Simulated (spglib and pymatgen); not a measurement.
Space group P2₁/c (No. 14); a = 6.781 Å, b = 7.868 Å, c = 11.082 Å, α = γ = 90.00°, β = 122.37°

```csv
atom,site,symmetry,x,y,z
Ba,4e,1,0.3566,0.8557,0.1050
Ba,4e,1,0.0362,0.0484,0.3181
H,4e,1,0.4277,0.4576,0.1165
H,4e,1,0.1977,0.3503,0.4770
H,4e,1,0.1834,0.2728,0.1198
H,4e,1,0.5383,0.2380,0.0930
O,4e,1,0.2970,0.5051,0.1191
O,4e,1,0.2649,0.3607,0.4175
O,4e,1,0.1144,0.1600,0.1062
O,4e,1,0.6851,0.2954,0.1589
```

**Question.** Compute the powder pattern for Cu Kα radiation (λ = 1.54184 Å).

**Answer.** Simulated powder pattern, Cu Kα, λ = 1.54184 Å (kinematic, ideal powder, no thermal factors, no anomalous dispersion; the 30 strongest lines at most, above 1 %, up to 2θ = 90°):

```csv
2θ (°),d (Å),I/Imax (%),hkl
19.17,4.630,24,(110)
20.32,4.371,12,(-1 1 2)
22.10,4.022,53,(012)
24.87,3.580,61,(111)
26.22,3.399,100,(-1 2 1)
26.40,3.377,82,(-2 0 2)
26.66,3.344,73,(-1 1 3)
27.51,3.243,38,(120)
28.34,3.150,17,(-1 2 2)
29.67,3.011,13,(022)
30.46,2.935,32,(102)
30.83,2.900,21,(013)
32.68,2.740,16,(-1 0 4)
33.29,2.691,34,(210)
35.02,2.562,14,(-2 2 2)
35.55,2.525,35,(031)
36.03,2.493,42,(-2 1 4)
36.76,2.445,27,(023)+(-1 3 1)
38.47,2.340,19,(004)
39.38,2.288,22,(032)
44.18,2.050,24,(221)
45.36,1.999,15,(-2 3 3)
46.48,1.954,25,(-3 2 3)
46.75,1.943,12,(-3 2 2)
47.22,1.925,15,(041)
47.63,1.909,17,(300)
47.81,1.903,21,(-3 1 5)
49.07,1.856,12,(-2 3 4)
50.08,1.821,18,(015)
55.16,1.665,12,(213)
```

Structure: Materials Project mp-626973, relaxed with DFT. (spglib and pymatgen; tolerance 0.01 Å.)
